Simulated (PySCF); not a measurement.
A series of substituents X on one scaffold: SiH2(OH)-X. Gas-phase values, no solvent. One relaxed conformer stands for each flexible species; it need not be the lowest. Strings in code marks are SMILES.

Computed with PBE-D3(BJ)/def2-TZVP // PBE0-D4/def2-TZVP in PySCF 2.14.0. All candidates: neutral, multiplicity 1. Delta-SCF ions had no search for a lower state. Excitations are Tamm–Dancoff values on a coarser integration grid. The basis has no diffuse functions, so Rydberg states are missing or too high.

```yaml
T1 excitation (TDA): 6.13 eV
vertical ionisation energy (Delta-SCF): 10.42 eV
HOMO: -7.43 eV
```

Problem. Name which member has these values.
A. `O[SiH2]CF` (H–O–Si–C torsion 60°, O–Si–C–F torsion -60°)
B. `N#CC[SiH2]O`
C. `OC[SiH2]O`
D. `O[SiH2]Cl` (H–O–Si–Cl torsion 61°)

Solution. B, `N#CC[SiH2]O`. The others give `OC[SiH2]O`: 5.24 eV, 9.38 eV, -6.02 eV; `O[SiH2]CF` (H–O–Si–C torsion 60°, O–Si–C–F torsion -60°): 5.86 eV, 10.13 eV, -6.84 eV; `O[SiH2]Cl` (H–O–Si–Cl torsion 61°): 6.60 eV, 10.73 eV, -7.47 eV
